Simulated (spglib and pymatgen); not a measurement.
Simulated powder pattern, Cu Kα1, λ = 1.54056 Å (kinematic, ideal powder, no thermal factors, no anomalous dispersion; the 14 strongest lines at most, above 1 %, up to 2θ = 90°):

| 2θ (°) | I/Imax (%) |
|---|---|
| 12.02 | 18 |
| 13.59 | 18 |
| 23.96 | 22 |
| 24.06 | 41 |
| 24.18 | 21 |
| 27.71 | 51 |
| 27.94 | 100 |
| 39.61 | 38 |
| 39.89 | 37 |
| 39.91 | 19 |
| 39.93 | 19 |
| 49.05 | 10.0 |
| 49.28 | 20 |
| 57.73 | 12 |

**Question.** Pick the candidate that matches the pattern.
A. Gd2Co2I, P6₃/mmc (No. 194), a = b = 4.0210 Å, c = 17.1276 Å, α = β = 90.00°, γ = 120.00°
B. NaGdO2, I4₁/amd, origin choice 1 (No. 141), a = b = 4.6533 Å, c = 10.4596 Å, α = β = γ = 90.00°
C. NaGdS2, R-3m, hexagonal axes (No. 166), a = b = 4.0201 Å, c = 19.8166 Å, α = β = 90.00°, γ = 120.00°
D. Na3GdI6, C2 (No. 5), a = 7.8943 Å, b = 13.5420 Å, c = 7.8228 Å, α = γ = 90.00°, β = 109.92°

**Answer.** D, Na3GdI6, C2 (No. 5), a = 7.8943 Å, b = 13.5420 Å, c = 7.8228 Å, α = γ = 90.00°, β = 109.92°

Other candidates: NaGdS2, DFT-relaxed, Materials Project mp-8260; Gd2Co2I, DFT-relaxed, Materials Project mp-1206201; NaGdO2, DFT-relaxed, Materials Project mp-5088.

Coordinates from mp-675237 of the Materials Project (computed, not measured). Analysis: spglib and pymatgen, 0.01 Å.
